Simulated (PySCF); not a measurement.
Gas-phase reaction: 2 InF + 6 NH2 → 2 InH3 + 3 N2H2 + F2

Energies from PySCF, thermal terms from the rigid-rotor harmonic-oscillator model, ideal gas at 1 bar. † marks an energy on the PBE0/def2-TZVP geometry and frequencies. MP2 and CCSD(T) freeze the core. Open shells (unrestricted): NH2 (multiplicity 2); the rest are closed-shell singlets. In: scalar-relativistic def2 core potential, no spin-orbit coupling. InH3: computed as isolated molecules; such fragments, hydroxides, amides, oligomers or adducts are transient or little studied in the gas. MP2 isn't extrapolated to the basis-set limit; its ΔH°(298 K) is 227.7 kJ in def2-SVP and 321.1 kJ in def2-TZVPP. CCSD(T) isn't extrapolated to the basis-set limit; its ΔH°(298 K) is 240.2 kJ in def2-SVP and 313.1 kJ in def2-TZVPP. The harmonic model lacks anharmonicity and excited electronic states, which grow with temperature; levels with a mode under 35 cm⁻¹ are left out.

ΔH° and ΔS° at 298 K: CCSD(T)/def2-SVP† 240 kJ, -327 J/K; CCSD(T)/def2-TZVPP† 313 kJ, -327 J/K; MP2/def2-SVP† 228 kJ, -327 J/K.

### Question
With the heat capacities included, give log10 K (1 bar) at 600, 800, 1000, 2000, 2500 K from CCSD(T)/def2-SVP†, CCSD(T)/def2-TZVPP†, MP2/def2-SVP†.

### Answer
```tsv
T (K)	CCSD(T)/def2-SVP†	CCSD(T)/def2-TZVPP†	MP2/def2-SVP†
600	-38.3	-44.6	-37.2
800	-33.2	-37.9	-32.4
1000	-30.0	-33.9	-29.4
2000	-23.4	-25.3	-23.0
2500	-21.9	-23.4	-21.6
```
